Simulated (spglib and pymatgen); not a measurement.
LaAl2Cu3 in Cmmm

Space group Cmmm (No. 65); a = 5.366 Å, b = 9.012 Å, c = 4.163 Å, α = β = γ = 90.00°

```csv
atom,site,symmetry,x,y,z
La,2a,mmm,0.0000,0.0000,0.0000
Al,4f,..2/m,0.2500,0.2500,0.5000
Cu,4i,m2m,0.0000,0.3389,0.0000
Cu,2c,mmm,0.0000,0.5000,0.5000
```

Generate every atomic position in the conventional cell.

12 atoms, in fractional coordinates:

```json
[
 {"atom": "La", "x": "0.0000", "y": "0.0000", "z": "0.0000"},
 {"atom": "La", "x": "0.5000", "y": "0.5000", "z": "0.0000"},
 {"atom": "Al", "x": "0.2500", "y": "0.2500", "z": "0.5000"},
 {"atom": "Al", "x": "0.2500", "y": "0.7500", "z": "0.5000"},
 {"atom": "Al", "x": "0.7500", "y": "0.2500", "z": "0.5000"},
 {"atom": "Al", "x": "0.7500", "y": "0.7500", "z": "0.5000"},
 {"atom": "Cu", "x": "0.0000", "y": "0.3389", "z": "0.0000"},
 {"atom": "Cu", "x": "0.0000", "y": "0.6611", "z": "0.0000"},
 {"atom": "Cu", "x": "0.5000", "y": "0.1611", "z": "0.0000"},
 {"atom": "Cu", "x": "0.5000", "y": "0.8389", "z": "0.0000"},
 {"atom": "Cu", "x": "0.0000", "y": "0.5000", "z": "0.5000"},
 {"atom": "Cu", "x": "0.5000", "y": "0.0000", "z": "0.5000"}
]
```

The structure is the DFT-relaxed one (GGA, GGA+U or r2SCAN) of Materials Project entry mp-1225549. Worked out with spglib and pymatgen to 0.01 Å.
